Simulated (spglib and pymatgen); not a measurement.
Space group P6₃/mmc (No. 194); a = 4.030 Å, b = 4.030 Å, c = 20.095 Å, α = 90.00°, β = 90.00°, γ = 120.00°

| atom | site | symmetry | x | y | z |
|---|---|---|---|---|---|
| Pr | 2a | -3m. | 0.0000 | 0.0000 | 0.0000 |
| Zn | 2d | -6m2 | 0.6667 | 0.3333 | 0.2500 |
| Zn | 4f | 3m. | 0.3333 | 0.6667 | 0.1308 |
| P | 2c | -6m2 | 0.3333 | 0.6667 | 0.2500 |
| P | 4f | 3m. | 0.6667 | 0.3333 | 0.0892 |

The cell is strained by +3 % along [100]; perpendicular directions and fractional coordinates are kept.

Q: What space group results, and how do the sites split?

A: Orthorhombic, point group mmm (order 8, from 24), Pearson symbol oS28. (No energy is implied.) Sites in one of the equivalent settings:

Space group Cmcm (No. 63); a = 4.151 Å, b = 6.981 Å, c = 20.095 Å, α = β = γ = 90.00°

```
atom  site  symmetry       x       y       z
----  ----  --------  ------  ------  ------
Pr      4a     2/m..  0.0000  0.0000  0.0000
Zn      4c       m2m  0.0000  0.6667  0.2500
Zn      8f       m..  0.0000  0.3333  0.1308
P       4c       m2m  0.0000  0.3333  0.2500
P       8f       m..  0.0000  0.6667  0.0892
```

The structure is the DFT-relaxed one (GGA, GGA+U or r2SCAN) of Materials Project entry mp-10333. Worked out with spglib and pymatgen to 0.01 Å.
